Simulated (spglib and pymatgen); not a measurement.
# LiAl in Fd-3m

Space group Fd-3m, origin choice 1 (No. 227); a = b = c = 6.3268 Å, α = β = γ = 90.00°

```tsv
atom	site	symmetry	x	y	z
Li	8a	-43m	0.0000	0.0000	0.0000
Al	8b	-43m	0.5000	0.5000	0.5000
```

Do the factor-group analysis of the Γ-point phonons.

Point group m-3m, 4 atoms in the primitive cell, 12 modes. Γ = 2T2g + 2T1u. Acoustic: T1u. IR active: T1u. Raman active: 2T2g. Silent: none. (Labels as in phonopy's character tables, standard setting.)

The structure is the DFT-relaxed one (GGA, GGA+U or r2SCAN) of Materials Project entry mp-1067. Analysis: spglib and pymatgen, 0.01 Å.
